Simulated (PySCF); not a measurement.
Gas-phase reaction: 4 SiHF + H₂ = SiF₄ + c-Si₃H₆

Computed with PySCF and rigid-rotor harmonic-oscillator thermochemistry at 1 bar. † marks an energy on the PBE0/def2-TZVP geometry and frequencies; other levels use their own. CCSD(T) freezes the core. 6-31G* has spherical d functions here. All species are closed-shell singlets. B3LYP is the form with VWN-RPA correlation. SiHF, c-Si₃H₆: computed as isolated molecules; such fragments, hydroxides, amides, oligomers or adducts are transient or little studied in the gas. CCSD(T) isn't extrapolated to the basis-set limit; its ΔH°(298 K) is -685.1 kJ in def2-SVP and -722.9 kJ in def2-TZVPP. The harmonic model lacks anharmonicity and excited electronic states, which grow with temperature; levels with a mode under 35 cm⁻¹ are left out.

ΔH° and ΔS° at 298 K: B3LYP/def2-TZVP† -666 kJ, -495 J/K; CCSD(T)/def2-TZVPP† -723 kJ, -495 J/K; HF/6-31G* -687 kJ, -507 J/K.

Question: With the heat capacities included, give log10 K (1 bar) at 500, 800, 1800, 2000, 2500 K from B3LYP/def2-TZVP†, CCSD(T)/def2-TZVPP†, HF/6-31G*.

Answer: 
```csv
T (K),B3LYP/def2-TZVP†,CCSD(T)/def2-TZVPP†,HF/6-31G*
500,43.8,49.7,45.4
800,17.9,21.6,18.6
1800,-5.4,-3.8,-5.5
2000,-7.2,-5.7,-7.4
2500,-10.3,-9.1,-10.6
```
